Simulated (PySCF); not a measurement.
Gas-phase reaction: H₂Se + 4 HF = SeF₄ + 6 H

Computed with PySCF and rigid-rotor harmonic-oscillator thermochemistry at 1 bar. † marks an energy on the PBE0/def2-TZVP geometry and frequencies; other levels use their own. 6-31G* has spherical d functions here. Open shells (unrestricted): H (multiplicity 2); the rest are closed-shell singlets. Se: all electrons, no relativistic terms.

```
level               ΔH°(298 K), kJ
------------------  --------------
BLYP/def2-TZVP†               1489
HF/6-31G*                      [?]
M06-2X/def2-TZVP†              [?]
PBE/def2-SVP                  1381
PBE0/def2-QZVP†               1511
LDA/def2-TZVP†                1518
ωB97M-V/def2-TZVP†             [?]
```

**Question.** What belongs in the gaps?

**Answer.** 
- HF/6-31G*, ΔH°(298 K), kJ: 1265
- M06-2X/def2-TZVP†, ΔH°(298 K), kJ: 1531
- ωB97M-V/def2-TZVP†, ΔH°(298 K), kJ: 1524
